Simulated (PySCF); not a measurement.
Gas-phase reaction: 3 Br₂ + 2 AlF₂ ⇌ 2 AlBr₃ + 2 F₂

Computed with PySCF and rigid-rotor harmonic-oscillator thermochemistry at 1 bar. Table values come from the NASA 1993 polynomials. After a fit of one offset per element over all species, the range-separated, M06-2X, PBE0/def2-QZVP and CCSD(T)/def2-TZVPP enthalpies, where run, lie to one side of the table for AlF₂ (+60 kJ/mol), AlBr₃ (-15 kJ/mol): a fault of the table's entry, another state or a shared error of the levels is possible; this was not checked at source. † marks an energy on the PBE0/def2-TZVP geometry and frequencies; other levels use their own. MP2 and CCSD(T) freeze the core. 6-31G* has spherical d functions here. Open shells (unrestricted): AlF₂ (multiplicity 2); the rest are closed-shell singlets. B3LYP is the form with VWN-RPA correlation. Br: all electrons, no relativistic terms. For this reaction the table lies outside the span of B3LYP, CCSD(T), M06-2X, MP2, PBE0, r2SCAN, ωB97M-V, ωB97X-V in their largest bases here; which side is off was not settled. MP2 isn't extrapolated to the basis-set limit. CCSD(T) isn't extrapolated to the basis-set limit. The table's entry may be an old estimate for AlF₂, AlBr₃ (not checked at source).

```tsv
level	ΔH°(298 K), kJ
table	475.5
B3LYP/6-31G*	(withheld)
CCSD(T)/def2-SVP†	(withheld)
M06-2X/def2-TZVP†	364.5
MP2/def2-TZVPP†	(withheld)
PBE0/def2-TZVP	327.2
LDA/def2-TZVP†	(withheld)
ωB97X-V/def2-TZVP†	294.8
```

**Question.** Complete the blanks.

**Answer.** 
- B3LYP/6-31G*, ΔH°(298 K), kJ: 316.7
- CCSD(T)/def2-SVP†, ΔH°(298 K), kJ: 232.2
- MP2/def2-TZVPP†, ΔH°(298 K), kJ: 336.2
- LDA/def2-TZVP†, ΔH°(298 K), kJ: 315.4
